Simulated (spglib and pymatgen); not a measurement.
Space group Pna2₁ (No. 33); a = 9.4023 Å, b = 8.3234 Å, c = 4.9281 Å, α = β = γ = 90.00°

```json
[
 {"atom": "Li", "site": "4a", "symmetry": "1", "x": "0.3762", "y": "0.1327", "z": "0.4925"},
 {"atom": "Li", "site": "4a", "symmetry": "1", "x": "0.1474", "y": "0.4456", "z": "0.4953"},
 {"atom": "Li", "site": "4a", "symmetry": "1", "x": "0.1036", "y": "0.0552", "z": "0.5028"},
 {"atom": "Ni", "site": "4a", "symmetry": "1", "x": "0.1300", "y": "0.2584", "z": "0.9977"},
 {"atom": "F", "site": "4a", "symmetry": "1", "x": "0.0121", "y": "0.4191", "z": "0.1756"},
 {"atom": "F", "site": "4a", "symmetry": "1", "x": "0.2307", "y": "0.4372", "z": "0.8484"},
 {"atom": "F", "site": "4a", "symmetry": "1", "x": "0.0220", "y": "0.0935", "z": "0.1514"},
 {"atom": "F", "site": "4a", "symmetry": "1", "x": "0.2420", "y": "0.2641", "z": "0.3150"},
 {"atom": "F", "site": "4a", "symmetry": "1", "x": "0.2490", "y": "0.1071", "z": "0.8130"},
 {"atom": "F", "site": "4a", "symmetry": "1", "x": "0.0232", "y": "0.2549", "z": "0.6699"}
]
```

Question: Do the factor-group analysis of the Γ-point phonons.

Answer: Point group mm2, 40 atoms in the primitive cell, 120 modes. Γ = 30A1 + 30A2 + 30B1 + 30B2. Acoustic: A1 + B1 + B2. IR active: 29A1 + 29B1 + 29B2. Raman active: 29A1 + 30A2 + 29B1 + 29B2. Silent: none. (Labels as in phonopy's character tables, standard setting.)

Question: State what symmetry allows for the dielectric, piezoelectric and elastic tensors.

Answer: 
```
Quantity                                                                                Value
------------------------  -------------------------------------------------------------------
Point group                                                                               mm2
Centre of inversion                                                                        no
Chiral (Sohncke) group                                                                     no
Spontaneous polarisation                                                allowed, components z
Dielectric tensor                                       3 independent; non-zero ε11, ε22, ε33
Piezoelectric tensor                          5 independent; non-zero d15, d24, d31, d32, d33
Elastic tensor            9 independent; non-zero C11, C12, C13, C22, C23, C33, C44, C55, C66
```

(Cartesian frame: a along x, b in the xy plane; Voigt indices.)

The structure is the DFT-relaxed one (GGA, GGA+U or r2SCAN) of Materials Project entry mp-1211465. Worked out with spglib and pymatgen to 0.01 Å.
